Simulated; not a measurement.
# TiPbS3 (built on the sites of a database entry of ZrPbO3): from the cell to its phonons, part 3 of 3

Task: relax TiPbS3 (built on the sites of a database entry of ZrPbO3), then find its harmonic phonons.

DFT PBEsol, scalar-relativistic, plane waves, norm-conserving pseudopotentials.

So far. Step 4 (Tight relaxation): The largest force component left is 0.32 meV/Å and the pressure is 0.002 GPa, within the tolerances set. The cell now holds 21.97 Å³/atom. Step 5 (Modes at Γ): Before it was imposed, the acoustic sum rule was missed by 6.6e-5 eV/Å². Small misses are needed for a sound result but don't prove that mesh and cutoff are converged. The lowest optical mode is imaginary, 60.6i cm⁻¹, so the energy falls along it. The relaxed cell has a, b, c = 4.686, 6.641, 7.060 Å (conventional setting).

The structure was built from a prototype and need not be the compound's stable phase.

## 6. Phonons on a q mesh (continued)

Frequencies (cm⁻¹) solved at each irreducible wavevector; negative means imaginary. Frequencies by wavevector, by row:

```
q in reciprocal lattice units  star  mode 1  mode 2  mode 3  mode 4  mode 13  mode 14  mode 15
                        0 0 0     1   -60.6       0       0       0    327.6    336.3    381.3
                     -0.5 0 0     1   -25.7    42.9    45.8    54.7    327.4    373.4      385
```

Symmetry leaves 2 wavevectors to solve. The lowest mode among them, the acoustic zeros apart, lies at Γ and is imaginary, 60.6i cm⁻¹, so the energy falls along it.

## 7. Isotope substitution, element Pb, natural mass 207.2 amu

An isotope changes the mass and not the force constants, so no new electronic calculation is needed; the shifts show which modes move this element.

The same force constants with the mass of Pb changed from 207.200 to 203.973 u (phonopy, no LO-TO term). Both lists are sorted by frequency; levels can cross, so a row need not hold one and the same mode. Modes under 3 cm⁻¹ are left out. Isotope shifts, by row:

```
       q  rank  natural mass (cm⁻¹)  changed mass (cm⁻¹)
   0 0 0     1               -60.61               -60.71
   0 0 0     5                 9.62                 9.65
   0 0 0     6                 26.2                26.23
   0 0 0     7                79.32                79.52
   0 0 0     8                108.3                108.4
   0 0 0     9                116.2                116.2
   0 0 0    10                117.2                117.2
   0 0 0    11                  172                172.1
   0 0 0    12                206.7                206.8
   0 0 0    13                327.6                327.6
   0 0 0    14                336.3                336.3
   0 0 0    15                381.3                381.3
-0.5 0 0     1               -25.69               -25.87
-0.5 0 0     2                42.93                42.93
-0.5 0 0     3                45.76                46.09
-0.5 0 0     4                54.73                55.07
-0.5 0 0     5                70.93                71.04
-0.5 0 0     6                76.25                 76.3
-0.5 0 0     7                98.57                98.57
-0.5 0 0     8                  132                  132
-0.5 0 0     9                164.7                164.8
-0.5 0 0    10                177.1                177.1
-0.5 0 0    11                221.6                221.7
-0.5 0 0    12                274.4                274.4
-0.5 0 0    13                327.4                327.4
-0.5 0 0    14                373.4                373.4
-0.5 0 0    15                  385                  385
```

A mode of this element alone would shift by +0.79 %. The highest zone-centre frequency without the field goes from 381.3 to 381.3 cm⁻¹ (+0.0 %).

## 8. Isotope substitution, element S, natural mass 32.06 amu

The same for S, from 32.06 to 33.97 u.

A mode of this element alone would shift by -2.85 %. The highest zone-centre frequency without the field goes from 381.3 to 372.8 cm⁻¹ (-2.2 %).

## 9. Isotope substitution, element Ti, natural mass 47.867 amu

The same for Ti, from 47.87 to 49.94 u.

The same force constants with the mass of Ti changed from 47.867 to 49.945 u (phonopy, no LO-TO term). Both lists are sorted by frequency; levels can cross, so a row need not hold one and the same mode. Modes under 3 cm⁻¹ are left out. Isotope shifts, by row:

```
       q  rank  natural mass (cm⁻¹)  changed mass (cm⁻¹)
   0 0 0     1               -60.61               -60.57
   0 0 0     5                 9.62                 9.58
   0 0 0     6                 26.2                26.13
   0 0 0     7                79.32                78.72
   0 0 0     8                108.3                107.2
   0 0 0     9                116.2                  115
   0 0 0    10                117.2                117.2
   0 0 0    11                  172                171.4
   0 0 0    12                206.7                206.1
   0 0 0    13                327.6                326.2
   0 0 0    14                336.3                335.3
   0 0 0    15                381.3                379.7
-0.5 0 0     1               -25.69               -25.69
-0.5 0 0     2                42.93                42.89
-0.5 0 0     3                45.76                45.75
-0.5 0 0     4                54.73                54.68
-0.5 0 0     5                70.93                70.37
-0.5 0 0     6                76.25                76.25
-0.5 0 0     7                98.57                97.06
-0.5 0 0     8                  132                  132
-0.5 0 0     9                164.7                164.3
-0.5 0 0    10                177.1                175.7
-0.5 0 0    11                221.6                221.6
-0.5 0 0    12                274.4                269.3
-0.5 0 0    13                327.4                325.8
-0.5 0 0    14                373.4                372.1
-0.5 0 0    15                  385                384.4
```

A mode of this element alone would shift by -2.10 %. The highest zone-centre frequency without the field goes from 381.3 to 379.7 cm⁻¹ (-0.4 %).

## 10. Results

```
space group after relaxation (within 0.01 Å)            : Amm2
volume per atom                                         : 22.0 Å³
gap on the k-mesh                                       : 0.196 eV
highest optical mode at the zone centre (no LO-TO term) : 381 cm⁻¹
lowest optical zone-centre mode                         : -60.6 cm⁻¹
lowest mode on the q mesh (acoustic modes at Γ apart)   : -60.6 cm⁻¹
imaginary modes on the 2×1×1 q mesh                     : yes
```

Modes are clearly imaginary (beyond 10i cm⁻¹) at 2 of the 2 irreducible wavevectors, most at Γ (60.6i cm⁻¹), so this structure is not a minimum of the energy. Without the field, the optical modes at Γ span -61 to 381 cm⁻¹ (negative means imaginary). The highest mode in this list at Γ, 381.3 cm⁻¹, is mostly motion of S (79 % of the kinetic energy). The q mesh is too sparse to interpolate, so only the solved wavevectors are given. The program warns that the interpolation holds no quadrupole term, so branches close to Γ can be off in this crystal. Spin-orbit coupling is left out, which can matter for the heavy elements here. The starting cell was built on a prototype and not taken from a measurement, so the phase need not exist. These are harmonic frequencies at zero temperature: anharmonic shifts, linewidths and thermal expansion are left out.

Wall times in the study that this comes from, which may hold more runs than are used here (PBEsol, TiPbS3, cutoff 1142.9 eV), all on 8 threads of Arm Neoverse V2, shared host:

| run | atoms | k-mesh | q-mesh | runs | wall time |
| --- | --- | --- | --- | --- | --- |
| SCF | 5 | 4×4×4 | – | 1 | 2.8 s |
| cell relaxation | 5 | 6×6×6 | – | 3 | 26 s to 1.7 min each |
| cell relaxation | 5 | 8×6×6 | – | 2 | 58 s to 3.6 min each |
| DFPT phonons | 5 | 8×6×6 | – | 1 | 3.3 min |
| DFPT phonons | 5 | 8×6×6 | 2×1×1 | 1 | 8.3 min |
| SCF | 5 | 8×6×6 | – | 6 | 15 to 28 s each |
| DFPT phonons | 5 | 6×6×6 | – | 1 | 95 s |
| SCF | 10 | 6×6×4 | – | 6 | 27 to 30 s each |
| cell relaxation | 10 | 6×6×4 | – | 1 | 4.1 min |

[Logs are printed without paths, hosts, clocks, repeated set-up lines and the standing remarks that a program may print on its own settings, such as how far it seeks lower states.]

[Hosts, paths, dates, database ids (printed as entryN), source tags and the programs' standing remarks are cut or masked in the printed files.]
